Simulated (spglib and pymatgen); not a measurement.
Total pair distribution g(r) of the ideal crystal, all pairs weighted alike, broadened by a Gaussian of σ = 0.08 Å:

```csv
r (Å),g(r)
1.1,0.00
1.2,0.01
1.3,0.26
1.4,2.04
1.5,3.42
1.6,1.22
1.7,0.10
1.8,0.29
1.9,1.54
2.0,1.75
2.1,0.43
2.2,0.05
2.3,0.52
2.4,1.82
2.5,1.35
2.6,0.21
2.7,0.01
2.8,0.00
2.9,0.03
3.0,0.33
3.1,1.22
3.2,1.92
3.3,1.68
3.4,1.29
3.5,0.95
3.6,0.79
3.7,0.90
3.8,1.25
3.9,1.20
4.0,1.11
4.1,1.64
4.2,1.29
4.3,0.78
4.4,0.75
4.5,0.85
4.6,1.06
4.7,0.84
4.8,0.44
4.9,0.44
5.0,0.63
5.1,0.80
5.2,0.94
5.3,1.13
5.4,1.67
5.5,2.11
5.6,1.58
5.7,1.08
5.8,0.75
5.9,0.64
6.0,0.77
```

Task: Which structure gives this pair distribution?
A. CsCr(SO4)2, P321 (No. 150), a = b = 5.1210 Å, c = 8.8924 Å, α = β = 90.00°, γ = 120.00°
B. CsSO2F, Pnma (No. 62), a = 8.2360 Å, b = 6.7815 Å, c = 8.1510 Å, α = β = γ = 90.00°
C. CsLiSO4, P2₁/c (No. 14), a = 5.4987 Å, b = 9.1601 Å, c = 10.9476 Å, α = γ = 90.00°, β = 119.89°
D. LiHSO4, P2₁/c (No. 14), a = 5.3415 Å, b = 7.3737 Å, c = 8.5597 Å, α = γ = 90.00°, β = 90.15°

Result: C, CsLiSO4, P2₁/c (No. 14), a = 5.4987 Å, b = 9.1601 Å, c = 10.9476 Å, α = γ = 90.00°, β = 119.89°

Other candidates: LiHSO4, DFT-relaxed, Materials Project mp-643458; CsCr(SO4)2, DFT-relaxed, Materials Project mp-1213684; CsSO2F, DFT-relaxed, Materials Project mp-6368.

Coordinates from mp-6726 of the Materials Project (computed, not measured). Analysis: spglib and pymatgen, 0.01 Å.
